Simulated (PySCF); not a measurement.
Gas-phase reaction: SeF₄ + H₂ ⇌ H₂Se + 4 F

Method: PySCF energies plus ideal-gas RRHO corrections (1 bar). † marks an energy on the PBE0/def2-TZVP geometry and frequencies; other levels use their own. CCSD(T) freezes the core. 6-31G* has spherical d functions here. Open shells (unrestricted): F (multiplicity 2, electronic degeneracy 6); the rest are closed-shell singlets. Spin-orbit splitting is ignored; it lowers the true energy and changes the entropy of F. B3LYP is the form with VWN-RPA correlation. Se: all electrons, no relativistic terms. CCSD(T) isn't extrapolated to the basis-set limit; its ΔH°(298 K) is 902.0 kJ in def2-SVP and 1054.8 kJ in def2-TZVPP. The harmonic model lacks anharmonicity and excited electronic states, which grow with temperature; levels with a mode under 35 cm⁻¹ are left out.

ΔH° and ΔS° at 298 K: B3LYP/6-31G* 1088 kJ, 415 J/K; B3LYP/def2-TZVP† 1099 kJ, 418 J/K; CCSD(T)/def2-SVP† 902 kJ, 418 J/K.

Q: With the heat capacities included, give log10 K (1 bar) at 500, 600, 800, 1600, 1800 K from B3LYP/6-31G*, B3LYP/def2-TZVP†, CCSD(T)/def2-SVP†.

A: 
| T (K) | B3LYP/6-31G* | B3LYP/def2-TZVP† | CCSD(T)/def2-SVP† |
|---|---|---|---|
| 500 | -91.9 | -93.0 | -72.4 |
| 600 | -73.0 | -73.9 | -56.7 |
| 800 | -49.4 | -50.0 | -37.1 |
| 1600 | -14.0 | -14.2 | -7.7 |
| 1800 | -10.0 | -10.2 | -4.5 |
